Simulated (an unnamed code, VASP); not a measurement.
## Cross-check of SiC (Moissanite 3C) between VASP and the unnamed code

Aim: how closely do two programs agree when they are given the same cell, functional and k mesh? The cell is taken from a series of VASP runs on this material, whose earlier steps may have relaxed, scaled or displaced it; both programs get it as it stands.

Program: the unnamed code. Level of theory: plane waves, with VASP 6.6.1 beside it; relaxation of cell and atoms at RPBE and zone-centre phonons at RPBE. Results are calculated unless marked as measured.

## (1) The starting structure

The structure is cubic, space group F-43m (No. 216). The conventional cell has a = 4.399 Å, b = 4.399 Å, c = 4.399 Å, α = 90.00°, β = 90.00°, γ = 90.00°. Nearest to Si lie 4 C at 1.90 Å. Nearest to C lie 4 Si at 1.90 Å. Farther neighbours are not listed.

## (2) VASP: relaxation of cell and atoms, RPBE

The relaxed volume is the usual yardstick between codes: its relative difference is about their pressure difference at one cell divided by the bulk modulus.

Lines of VASP's logs that name or quote its potential files are left out.

INCAR

```
SYSTEM = SiC
PREC = Accurate
ENCUT = 520
EDIFF = 1E-07
NELM = 100
ISMEAR = 0
SIGMA = 0.03
LREAL = .FALSE.
ALGO = Normal
GGA = RP
NBANDS = 10
LORBIT = 11
LWAVE = .FALSE.
LCHARG = .FALSE.
KPAR = 8
IBRION = 2
NSW = 50
ISIF = 3
EDIFFG = -0.002
```

POSCAR

```
SiC
1.0
    0.0000000000      2.1992930544      2.1992930544
    2.1992930544      0.0000000000      2.1992930544
    2.1992930544      2.1992930544      0.0000000000
Si C
1 1
Direct
    0.0000000000      0.0000000000      0.0000000000
    0.7500000000      0.7500000000      0.7500000000
```

KPOINTS

```
Automatic mesh
0
Gamma
12 12 12
0 0 0
```

PAW data sets: Si and C (PBE family, release 64).

Command:

```
> mpirun -np 8 vasp_std
```

Numbers of over 12 decimals in the logs are rounded to 6 here.

The log of the run:

```text
[banner, memory and clock lines left out]
running    8 mpi-ranks, on    1 nodes
 distrk:  each k-point on    1 cores,    8 groups
 distr:  one band on    1 cores,    1 groups

 POSCAR found type information on POSCAR SiC
 POSCAR found :  2 types and       2 ions
|                                                                             |
|           W    W    AA    RRRRR   N    N  II  N    N   GGGG   !!!           |
|           W    W   A  A   R    R  NN   N  II  NN   N  G    G  !!!           |
|           W    W  A    A  R    R  N N  N  II  N N  N  G       !!!           |
|           W WW W  AAAAAA  RRRRR   N  N N  II  N  N N  G  GGG   !            |
|           WW  WW  A    A  R   R   N   NN  II  N   NN  G    G                |
|           W    W  A    A  R    R  N    N  II  N    N   GGGG   !!!           |
|                                                                             |
|     For optimal performance we recommend to set                             |
|       NCORE = 2 up to number-of-cores-per-socket                            |
|     NCORE specifies how many cores store one orbital (NPAR=cpu/NCORE).      |
|     This setting can greatly improve the performance of VASP for DFT.       |
|     The default, NCORE=1 might be grossly inefficient on modern             |
|     multi-core architectures or massively parallel machines. Do your        |
|     Unfortunately you need to use the default for GW and RPA                |
|     calculations (for HF NCORE is supported but not extensively tested      |
|     yet).                                                                   |
|                                                                             |

|                                                                             |
|               ----> ADVICE to this user running VASP <----                  |
|                                                                             |
|     You enforced a specific xc type in the INCAR file but a different       |
|     [... a line on the potential file left out ...]
|     I HOPE YOU KNOW WHAT YOU ARE DOING!                                     |
|                                                                             |

 LDA part: xc-table for (Slater+PW92), standard interpolation
 POSCAR, INCAR and KPOINTS ok, starting setup
 FFT: planning ... GRIDC
 FFT: planning ... GRID_SOFT
 FFT: planning ... GRID
 WAVECAR not read
 entering main loop
       N       E                     dE             d eps       ncg     rms          rms(c)
DAV:   1     0.405888494425E+01    0.40589E+01   -0.39462E+03  1512   0.666E+02
DAV:   2    -0.153817779740E+02   -0.19441E+02   -0.18460E+02  1874   0.109E+02
DAV:   3    -0.160296785111E+02   -0.64790E+00   -0.64619E+00  1744   0.171E+01
DAV:   4    -0.160325307417E+02   -0.28522E-02   -0.28519E-02  1646   0.136E+00
DAV:   5    -0.160325440478E+02   -0.13306E-04   -0.13306E-04  1654   0.909E-02    0.902E+00
DAV:   6    -0.143645948163E+02    0.16679E+01   -0.62811E+00  1498   0.120E+01    0.421E+00
DAV:   7    -0.143260729131E+02    0.38522E-01   -0.36332E-01  1710   0.370E+00    0.187E+00
DAV:   8    -0.143240462572E+02    0.20267E-02   -0.19032E-02  1496   0.105E+00    0.189E-01
DAV:   9    -0.143245744226E+02   -0.52817E-03   -0.16708E-03  1802   0.272E-01    0.139E-01
DAV:  10    -0.143247775141E+02   -0.20309E-03   -0.34249E-04  1574   0.129E-01    0.221E-02
DAV:  11    -0.143247814603E+02   -0.39462E-05   -0.65209E-05  1632   0.444E-02    0.522E-03
DAV:  12    -0.143247824281E+02   -0.96775E-06   -0.26319E-06  1562   0.119E-02    0.157E-03
DAV:  13    -0.143247824475E+02   -0.19407E-07   -0.16299E-07  1594   0.305E-03
   1 F= -.14324782E+02 E0= -.14324782E+02  d E =-.143248E+02
 curvature:   0.00 expect dE= 0.000E+00 dE for cont linesearch  0.000E+00
 trial: gam= 0.00000 g(F)=  0.734E-48 g(S)=  0.724E-06 ort = 0.000E+00 (trialstep = 0.100E+01)
 search vector abs. value=  0.724E-06
 reached required accuracy - stopping structural energy minimisation
```

Parts of OUTCAR (step 2):

```text
ion  position               nearest neighbor table
   1  0.000  0.000  0.000-   2 1.90   2 1.90   2 1.90   2 1.90
   2  0.750  0.750  0.750-   1 1.90   1 1.90   1 1.90   1 1.90

  LATTYP: Found a face centered cubic cell.
 ALAT       =     4.3985861088

 Subroutine GETGRP returns: Found 24 space group operations
 (whereof 24 operations were pure point group operations)

The static configuration has the point symmetry T_d .

 Found     72 irreducible k-points:

   k-points           NKPTS =     72   k-points in BZ     NKDIM =     72   number of bands    NBANDS=     10

   dimension x,y,z NGX =    24 NGY =   24 NGZ =   24
   dimension x,y,z NGXF=    48 NGYF=   48 NGZF=   48

   ENCUT  =  520.0 eV  38.22 Ry    6.18 a.u.   5.78  5.78  5.78*2*pi/ulx,y,z

   NELECT =       8.0000    total number of electrons

 k-points in reciprocal lattice and weights: Automatic mesh
   0.00000000  0.00000000  0.00000000       0.001
   0.08333333  0.00000000  0.00000000       0.005
   0.16666667  0.00000000  0.00000000       0.005
   0.25000000  0.00000000  0.00000000       0.005
   0.33333333  0.00000000  0.00000000       0.005
   0.41666667  0.00000000  0.00000000       0.005
   0.50000000  0.00000000  0.00000000       0.002
   0.08333333  0.08333333  0.00000000       0.003
   0.16666667  0.08333333  0.00000000       0.014
[...]
-0.33333333  0.50000000  0.16666667       0.007
  -0.25000000  0.50000000  0.25000000       0.003

 average (electrostatic) potential at core
       1 -80.8870       2 -45.2646

 E-fermi :   8.0070

 k-point     1 :       0.0000    0.0000    0.0000
  band No.  band energies     occupation
      1      -7.3187      2.00000
      2       7.8853      2.00000
      3       7.8853      2.00000
      4       7.8853      2.00000
      5      13.8100      0.00000
      6      15.0495      0.00000
      7      15.0495      0.00000
      8      15.0495      0.00000
      9      22.1725      0.00000
    ...

 k-point     2 :       0.0833    0.0000    0.0000
  band No.  band energies     occupation
      1      -7.1862      2.00000
      2       7.1590      2.00000
      3       7.7916      2.00000
      4       7.7916      2.00000
      5      14.0823      0.00000
      6      15.1819      0.00000
      7      15.2221      0.00000
      8      15.2221      0.00000
      9      21.4641      0.00000
    ...

 k-point     3 :       0.1667    0.0000    0.0000
  band No.  band energies     occupation
      1      -6.7926      2.00000
      2       5.5319      2.00000
      3       7.5599      2.00000
      4       7.5599      2.00000
      5      14.0121      0.00000
      6      15.5615      0.00000
      7      15.5615      0.00000
      8      16.0345      0.00000
      9      20.7021      0.00000
    ...

  Total       -0.0031631     -0.0031631     -0.0031631      0.0000000      0.0000000      0.0000000
  in kB       -0.2381999     -0.2381999     -0.2381999      0.0000000      0.0000000      0.0000000
  external PRESSURE =      -0.2381999 kB  Pullay stress =       0.0000000 kB

  energy-cutoff  :      520.00
  volume of cell :       21.28
      direct lattice vectors                 reciprocal lattice vectors
     0.000000000  2.199293054  2.199293054    -0.227345782  0.227345782  0.227345782
     2.199293054  0.000000000  2.199293054     0.227345782 -0.227345782  0.227345782
     2.199293054  2.199293054  0.000000000     0.227345782  0.227345782 -0.227345782

 POSITION                                       TOTAL-FORCE (eV/Angst)
 -----------------------------------------------------------------------------------
      0.00000      0.00000      0.00000        -0.000000     -0.000000     -0.000000
      3.29894      3.29894      3.29894         0.000000      0.000000      0.000000
 -----------------------------------------------------------------------------------
    total drift:                               -0.000000     -0.000000     -0.000000

  FREE ENERGIE OF THE ION-ELECTRON SYSTEM (eV)
  ---------------------------------------------------
  free  energy   TOTEN  =       -14.3247824475 eV

  energy  without entropy=      -14.3247824475  energy(sigma->0) =      -14.32478245

 reached required accuracy - stopping structural energy minimisation

 total charge
# of ion       s       p       d       tot
------------------------------------------
    1        0.706   0.951   0.000   1.657
    2        0.842   1.681   0.000   2.523
--------------------------------------------------
tot          1.548   2.632   0.000   4.180

[... 3 further parts left out ...]
```

CONTCAR:

```
SiC
   1.00000000000000
     0.0000000000000000    2.1992930544000000    2.1992930544000000
     2.1992930544000000    0.0000000000000000    2.1992930544000000
     2.1992930544000000    2.1992930544000000    0.0000000000000000
  Si              C
     1     1
Direct
     0.0000000000000000    0.0000000000000000    0.0000000000000000
     0.7500000000000000    0.7500000000000000    0.7500000000000000
```

## (3) the unnamed code: relaxation of cell and atoms, RPBE

The unnamed code runs on its default PAW (the set named soft_2) files.

The same cell, functional, mesh and smearing now go to the unnamed code, which takes its cutoff from its data sets.

input.yaml

```yaml
crystal:
  lattice:
    - [0.0, 2.1992930544, 2.1992930544]
    - [2.1992930544, 0.0, 2.1992930544]
    - [2.1992930544, 2.1992930544, 0.0]
  atoms:
    - { symbol: Si, position: [0.0, 0.0, 0.0] }
    - { symbol: C, position: [0.75, 0.75, 0.75] }
hamiltonian:
  xc: rpbe
  pseudopotentials: { kind: paw }
kpoints:
  mp_grid: { grid: [12, 12, 12] }
scf:
  occupations: { method: gaussian, width: 0.03 }
relax:
  f_tol: 0.01
  max_steps: 60
  cell: { stress_tol: 0.05 }
output:
  forces: true
  stress: true
```

Command:

```
> dft run input.yaml --threads 4 --pin off --max-ram 9216MiB --backend cpu --events-out ev --progress --plain --runs-dir out
```

The log of the run:

```text
Engine: dft, aarch64-unknown-linux-gnu
Pseudopotentials: kind: paw
Pseudopotential: Si, paw, valence charge 4, recommended cutoff 420 eV (normal), Si.paw
Pseudopotential: C, paw, valence charge 4, recommended cutoff 420 eV (normal), C.paw
Functional definition: RPBE
  parameter kappa = 0.804
  parameter beta = 0.066725
  exchange = rpbe_x(kappa = kappa, mu = beta*pi^2/3)
  correlation = pbe_c(beta = beta)
Crystal: 2 atoms, lattice volume = 21.275 Å³
Basis set: ecut = 420 eV, 411 PW (Γ), exchange–correlation on 48×48×48 points (8 copies of the dense FFT grid, shifted against one another)
Bands: 8, of which v1, the nominal top of the filled ones, is band 4 counted from 1 (3 counted from 0)
Symmetry: 24 space group operations
Space group: F-43m (ITA 216), of the structure as read, at distance tolerance 2.8e-5 Å
k-points: 72 of 1728 (time reversal used)
Non-local potential: Si, projectors of the file, l = 0: 2, l = 1: 2, l = 2: 2
Non-local potential: C, projectors of the file, l = 0: 2, l = 1: 2, l = 2: 1
PAW form: soft (Blöchl's): semilocal exchange-correlation on the pseudo side does not see the compensation charge
PAW frozen core: Si, regenerated for the run's functional, and the local potential with it (the file was generated under x = pbe(κ = 0.804, μ = 0.219515), c = pbe(β = 0.066725))
PAW frozen core: C, regenerated for the run's functional, and the local potential with it (the file was generated under x = pbe(κ = 0.804, μ = 0.219515), c = pbe(β = 0.066725))
PAW one-centre angular grid: Si, 110 points (default); XC on 64 Gauss nodes
PAW one-centre angular grid: C, 110 points (default); XC on 64 Gauss nodes
Initial density: superposition of atomic densities (neutral atoms: chi_scale 0, normalization atom), corrected by the library's trained network
Initial wavefunctions: pseudopotential atomic-orbital guess
Functional: x = rpbe, c = pbe(β = 0.066725)
SCF iter   1: F=—  HF=-891.482902 eV  |F-HF|=—  |Δ(HF+E_count)|=         —  Δρ=3.49e-3  dr2=1.63e-3  ethr=1.77e-3  ⟨swp⟩=6.0  Hψ=4771  notcnv=0
preconditioner: auto → none  [insulator: Δε(μ)=1.371 eV  Ē_g=13.846 eV  σ=0.030 eV  W_gap=1.00  n_scr=0 (ndim 8)  ℏωp=22.8 eV  f_vac=0.000  D(μ)=0.00/eV (n_scr^D=0)  ε∞_Penn≈3.7]
SCF iter   2: F=—  HF=-891.482619 eV  |F-HF|=—  |Δ(HF+E_count)|=   2.83e-4  Δρ=1.19e-3  dr2=1.98e-4  ethr=2.03e-5  ⟨swp⟩=2.7  Hψ=1522  notcnv=0
SCF iter   3: F=—  HF=-891.482599 eV  |F-HF|=—  |Δ(HF+E_count)|=   1.98e-5  Δρ=5.69e-4  dr2=2.71e-5  ethr=2.48e-6  ⟨swp⟩=2.1  Hψ=867  notcnv=0
SCF iter   4: F=—  HF=-891.482605 eV  |F-HF|=—  |Δ(HF+E_count)|=   5.63e-6  Δρ=7.13e-5  dr2=5.13e-7  ethr=3.39e-7  ⟨swp⟩=2.7  Hψ=921  notcnv=0
iter 5 did not close the SCF: its close was put off for the readings that it lacked (scf_convergence_deferred on its scf_iter line)
SCF iter   5: F=-891.482606 eV  HF=-891.482606 eV  |F-HF|=7.55e-9  |Δ(HF+E_count)|=   8.15e-7  Δρ=1.08e-5  dr2=2.63e-8  ethr=6.42e-9  ⟨swp⟩=2.0  Hψ=854  notcnv=0
SCF iter   6: F=-891.482606 eV  HF=-891.482606 eV  |F-HF|=4.01e-10  |Δ(HF+E_count)|=   4.25e-9  Δρ=1.16e-6  dr2=1.84e-10  ethr=3.28e-10  ⟨swp⟩=2.2  Hψ=2006  notcnv=0
SCF 1 converged in 6 iterations: F = -891.482606 eV  dr2 = 1.84e-10
  greatest PAW one-centre occupation: 0.646 electrons in one spin orbital (limit 2), on the C atom at site 1 (counted from 0), in its partial waves of l = 0
relax step   1: F+E_penalty+E_count = -891.48260571 eV  Δ(F+E_penalty+E_count) = +0.000e0 eV  max|allowed force component| = 4.626e-16 eV/Å  Δτ_max = 0.0000 Å  P = +0.446 GPa  Ω = 21.275 Å³  (6 SCF iters, dr2 threshold 1.00e-7 eV, accepted)
[...]
relax step   2: F+E_penalty+E_count = -891.48261983 eV  Δ(F+E_penalty+E_count) = -1.412e-5 eV  max|allowed force component| = 1.203e-16 eV/Å  Δτ_max = 0.0000 Å  P = +0.206 GPa  Ω = 21.300 Å³  energy of the carried Pulay correction = -3.569e-5 eV  (3 SCF iters, dr2 threshold 2.00e-7 eV, accepted)
[...]
relax step   3: F+E_penalty+E_count = -891.48260273 eV  Δ(F+E_penalty+E_count) = +1.710e-5 eV  max|allowed force component| = 6.939e-17 eV/Å  Δτ_max = 0.0000 Å  P = +0.000 GPa  Ω = 21.321 Å³  energy of the carried Pulay correction = -6.631e-5 eV  (4 SCF iters, dr2 threshold 1.06e-7 eV, accepted)
[...]
relax step   4: F+E_penalty+E_count = -891.48268378 eV  Δ(F+E_penalty+E_count) = -8.105e-5 eV  max|allowed force component| = 1.064e-16 eV/Å  Δτ_max = 0.0000 Å  P = +0.006 GPa  Ω = 21.321 Å³  stress off target by 5.84e-3 GPa  SCF on the basis re-selected at this cell (its energy is not comparable with the rows above)  (4 SCF iters)
basis re-selected at this cell: Δ(F+E_penalty+E_count) = -8.105e-5 eV, ΔP = +0.006 GPa vs the last step (what re-selecting the basis moved, of the pressure what is left beyond the Pulay correction that the steps carried, after the strain that the cell walked since its last selection, with what the two solves' SCF thresholds leave and, on support functions, any second-order correction that the steps lacked; it is no m [...]
SCF converged after 4 iterations
Free energy (F): -891.482684 eV
Harris-Foulkes:  -891.482684 eV  (|F-HF|=2.05e-12)
Internal energy: -891.482684 eV  (E = F + TS)
E sigma→0 (E₀):  -891.482684 eV
Fermi energy:    9.908217 eV
--- Per-component energies (eV) ---
  E_band       = 27.059058
  E_kinetic    = 134.025616
  E_local      = -105.054356  (includes V_loc(G=0)·N_el)
  E_nonlocal   = 50.328351
  E_hartree    = 32.365266
  E_xc         = -105.150503
  E_vxc        = -108.631041  (∫ρ·V_xc dr)
  E_paw        = -616.003052  (= ΣΔE_a)
  E_vpaw       = -8.340062  (= ΣTr[D̂ρ^β])
  E_aug_tail   = 0.000012  (compensation charges beyond the density's cutoff)
  E_ewald      = -281.955219
  E_core_change = -0.038798  (= ΣΔE_core)
  E_smearing   = -0.000000  (= −TS)
  E_closure    = -0.000000  (closes the sum)
  Σ components = -891.482684   (vs F -891.482684, Δ=0.00e0)
--- Forces (eV/Å), atoms counted from 1 ---
  atom   1  Si     0.00000000    -0.00000000     0.00000000
  atom   2  C      0.00000000     0.00000000    -0.00000000
  max |Σ_I F_I| component: 1.30e-16 eV/Å
--- Stress (GPa, compression-positive) ---
        0.005836      -0.000000      -0.000000
       -0.000000       0.005836       0.000000
       -0.000000       0.000000       0.005836
  P = ⅓ Tr σ = 0.0058 GPa (0.058 kbar)
--- Relaxed structure (3 steps of the walk, 3 accepted, 1 SCFs on fresh bases) ---
  F+E_penalty+E_count = -891.48268378 eV   max|allowed force component| = 1.064e-16 eV/Å   (the final SCF, on the basis selected at the relaxed cell)
  cell:  # Å, volume = 21.3210 Å³
    - [0, 2.200860, 2.200860]
    - [2.200860, 0, 2.200860]
    - [2.200860, 2.200860, 0]
  atoms:
    - { symbol: Si, position: [0, 0, 0] }
    - { symbol: C, position: [0.750000, 0.750000, 0.750000] }
```

The job ended after 1.8 s (4 threads of Arm Neoverse V1, shared host; peak memory 0.3 GiB; 5.9 s of CPU time).

## (4) Differences

Known differences besides the potentials themselves: both relaxations stop at a tolerance, which leaves soft axes loose, and VASP keeps its plane-wave basis; the cutoff is 420 eV in the unnamed code and 520 eV in VASP; the unnamed code makes its cores anew for this functional, VASP keeps those of its PBE data sets; VASP leaves aspherical gradient terms in its spheres out (LASPH is not set), the unnamed code keeps them; the unnamed code adds a Pulay correction to the stress that steers its cell, VASP none. Total energies have different zeros and are not compared.

Compared:

| quantity | unnamed code | VASP | difference |
| --- | --- | --- | --- |
| volume (Å³) | 21.32 | 21.28 | +0.21 % |
| edge a after relaxation, in the typed setting (Å) | 3.112 | 3.110 | +0.07 % |

The walks stopped with 0.01 GPa left in the unnamed code and -0.02 GPa in VASP; each walk ends within a tolerance, so the volume difference is uncertain by about these residues over the bulk modulus, most in soft cells.

(Part 1 of 2 ends here.)

[Lines on the potential files, build, host, timing and source positions are cut from VASP's logs without a mark.]

[Logs are printed without paths, hosts, clocks, repeated set-up lines and the standing remarks that a program may print on its own settings, such as how far it seeks lower states.]

[Hosts, paths, dates, database ids (printed as entryN), source tags and the programs' standing remarks are cut or masked in the printed files.]
